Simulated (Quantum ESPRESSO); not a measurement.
A relaxation of the atoms of Os (P-3m1, 2 atoms in the cell) with Quantum ESPRESSO.

Level of theory: PBE, GBRV 1.5 ultrasoft (PBE) pseudopotentials (plane waves; Quantum ESPRESSO).

This input was run:

```fortran
&CONTROL
    calculation = 'relax'
    prefix = 'run'
    outdir = './out'
    pseudo_dir = './'
    forc_conv_thr = 3.9e-05
/
&SYSTEM
    ibrav = 4
    celldm(1) = 5.133157443
    celldm(3) = 1.58241761792
    nat = 2
    ntyp = 1
    ecutwfc = 40
    ecutrho = 320
    occupations = 'smearing'
    smearing = 'fermi-dirac'
    degauss = 0.0073499
/
&ELECTRONS
    conv_thr = 1.0d-9
    mixing_beta = 0.7
/
&IONS
/
ATOMIC_SPECIES
Os   190.2300  os_pbe_v1.2.uspp.F.UPF
ATOMIC_POSITIONS {crystal}
Os    0.333333333    0.666666667    0.284897000
Os    0.666666667    0.333333333    0.750000000
K_POINTS {automatic}
10 10 6  0 0 0
```

Log, with long lists cut:

```
     Self-consistent Calculation

     iteration #  1     ecut=    40.00 Ry     beta= 0.70

     negative rho (up, down):  2.653E-01 0.000E+00

     total energy              =    -397.03893673 Ry
     estimated scf accuracy    <       0.35604904 Ry

     iteration #  2     ecut=    40.00 Ry     beta= 0.70

     negative rho (up, down):  2.608E-01 0.000E+00

     total energy              =    -397.13459378 Ry
     estimated scf accuracy    <       0.02616923 Ry

     iteration #  3     ecut=    40.00 Ry     beta= 0.70

     negative rho (up, down):  2.608E-01 0.000E+00

     total energy              =    -397.13947331 Ry
     estimated scf accuracy    <       0.00013671 Ry

   [... 5 blocks of this kind left out ...]

     iteration #  9     ecut=    40.00 Ry     beta= 0.70

     negative rho (up, down):  2.604E-01 0.000E+00

     total energy              =    -397.13957846 Ry
     estimated scf accuracy    <          1.1E-09 Ry

     iteration # 10     ecut=    40.00 Ry     beta= 0.70

     negative rho (up, down):  2.604E-01 0.000E+00
     End of self-consistent calculation

     the Fermi energy is    27.0607 ev

!    total energy              =    -397.13957846 Ry
     estimated scf accuracy    <          9.4E-11 Ry
     smearing contrib. (-TS)   =      -0.00305929 Ry
     internal energy E=F+TS    =    -397.13651917 Ry

     convergence has been achieved in  10 iterations

     negative rho (up, down):  2.604E-01 0.000E+00

     Forces acting on atoms (cartesian axes, Ry/au):

     atom    1 type  1   force =     0.00000000    0.00000000   -0.11405704
     atom    2 type  1   force =     0.00000000   -0.00000000    0.11405704

     Total force =     0.161301     Total SCF correction =     0.000008

     BFGS Geometry Optimization
     Energy error            =      2.6E-02 Ry
     Gradient error          =      1.1E-01 Ry/Bohr

   [... lines left out ...]
     the Fermi energy is    27.0233 ev
!    total energy              =    -397.15508072 Ry
     Total force =     0.000002     Total SCF correction =     0.000015
     bfgs converged in   5 scf cycles and   4 bfgs steps
   [... lines left out ...]
     (criteria: energy <  1.0E-04 Ry, force <  3.9E-05 Ry/Bohr)

     End of BFGS Geometry Optimization

     Final energy             =    -397.1550807210 Ry

     File ./out/run.bfgs deleted, as requested
Begin final coordinates

ATOMIC_POSITIONS (crystal)
Os               0.3333333330        0.6666666670        0.2674487598
Os               0.6666666670        0.3333333330        0.7674482402
End final coordinates

   JOB DONE.
```

The run converged.  The full log also holds: “SCF correction compared to forces is large: reduce conv_thr to get better values”.

Summary of the result:
```
Item                                          Value
------------------------------------  -------------
Free energy E − TS                    -5403.5702 eV
Fermi level (on the code's own zero)       27.02 eV
Relaxation steps                                  4
```

The starting cell has typed, rounded lattice constants, without a prior relaxation at this level. Its lattice was rescaled by up to half a per cent. For this run, on top of that: one atom moved by 0.15 angstrom. Spin polarisation is off. The relaxation keeps the symmetry of its start, so its end need not be a minimum.

Cost on one core of a shared machine: roughly 80 s.
